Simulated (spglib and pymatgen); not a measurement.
Tb4Ge6Ir7: cubic, a = 8.3734 Å, b = 8.3734 Å, c = 8.3734 Å, α = 90.00°, β = 90.00°, γ = 90.00°.

**Question.** Give the spacings of the planes (3 0 -2) and (3 3 -1) and the angle between them.

**Answer.** d(3 0 -2) = 2.322 Å, d(3 3 -1) = 1.921 Å, angle between normals 45.6°; both lie in the zone [2 -1 3].

**Question.** Give the spacings of the planes (3 2 -2) and (301) and the angle between them.

**Answer.** d(3 2 -2) = 2.031 Å, d(301) = 2.648 Å, angle between normals 57.5°; both lie in the zone [2 -9 -6].

**Question.** Compute d for (1 0 -1) and (3 3 -2) and their interplanar angle.

**Answer.** d(1 0 -1) = 5.921 Å, d(3 3 -2) = 1.785 Å, angle between normals 41.1°; both lie in the zone [3 -1 3].

Coordinates from mp-1188834 of the Materials Project (computed, not measured). Analysis: spglib and pymatgen, 0.01 Å.
